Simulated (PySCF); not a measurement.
Gas-phase reaction: 4 GeCl₂ + 2 H₂O → 4 GeHCl + Cl₂ + 2 ClO

Energies from PySCF (xtb for GFN2), thermal terms from the rigid-rotor harmonic-oscillator model, ideal gas at 1 bar. † marks an energy on the PBE0/def2-TZVP geometry and frequencies; other levels use their own. 6-31G* has spherical d functions here. Open shells (unrestricted): ClO (multiplicity 2); the rest are closed-shell singlets. GFN2 has no spin-polarisation term. Spin-orbit splitting is ignored; it lowers the true energy and changes the entropy of ClO. B3LYP is the form with VWN-RPA correlation. Ge: all electrons, no relativistic terms. GeHCl: computed as isolated molecules; such fragments, hydroxides, amides, oligomers or adducts are transient or little studied in the gas.

```tsv
level	ΔH°(298 K), kJ
B3LYP/6-31G*	___
GFN2-xTB	___
M06-2X/def2-TZVP†	1554
PBE/def2-SVP	1501
PBE0/def2-SVP†	1549
PBE0/def2-TZVP	1501
ωB97M-V/def2-TZVP†	___
```

**Question.** What belongs in the gaps?

**Answer.** 
- B3LYP/6-31G*, ΔH°(298 K), kJ: 1441
- GFN2-xTB, ΔH°(298 K), kJ: 1544
- ωB97M-V/def2-TZVP†, ΔH°(298 K), kJ: 1518
